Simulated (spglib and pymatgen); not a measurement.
```cif
data_Cr4Ge4O20Sm4
_chemical_formula_sum 'Sm4 Cr4 Ge4 O20'
_space_group_name_H-M_alt 'Pbam'
_space_group_IT_number 55
_space_group_name_Hall '-P 2 2ab'
_cell_length_a 7.51603
_cell_length_b 8.58035
_cell_length_c 5.84070
_cell_angle_alpha 90.000
_cell_angle_beta 90.000
_cell_angle_gamma 90.000
loop_
_atom_site_label
_atom_site_type_symbol
_atom_site_symmetry_multiplicity
_atom_site_Wyckoff_symbol
_atom_site_fract_x
_atom_site_fract_y
_atom_site_fract_z
_atom_site_occupancy
Sm1 Sm 4 h 0.35934 0.32592 0.50000 1
Cr1 Cr 4 f 0.00000 0.50000 0.24817 1
Ge1 Ge 4 g 0.11640 0.14352 0.00000 1
O1 O 8 i 0.10725 0.28192 0.24589 1
O2 O 4 g 0.34060 0.07862 0.00000 1
O3 O 4 h 0.33406 0.05428 0.50000 1
O4 O 4 e 0.00000 0.00000 0.20886 1
```

Q: Treat the ions as point charges Sm +3, Cr +3, Ge +4, O -2: what are the Madelung potentials and the lattice sum per formula unit?

A: Ewald energy -309.16 eV per SmCrGeO5 (-29829 kJ/mol). Potentials: Sm (4h) -30.15 V, Cr (4f) -35.84 V, Ge (4g) -44.51 V, O (8i) 23.90 V, O (4g) 26.11 V, O (4h) 21.92 V, O (4e) 25.30 V (zero of potential: the cell average). This is the point-charge term alone, without repulsion, polarisation or covalency.

The structure is the DFT-relaxed one (GGA, GGA+U or r2SCAN) of Materials Project entry mp-1208812. Analysis: spglib and pymatgen, 0.01 Å.
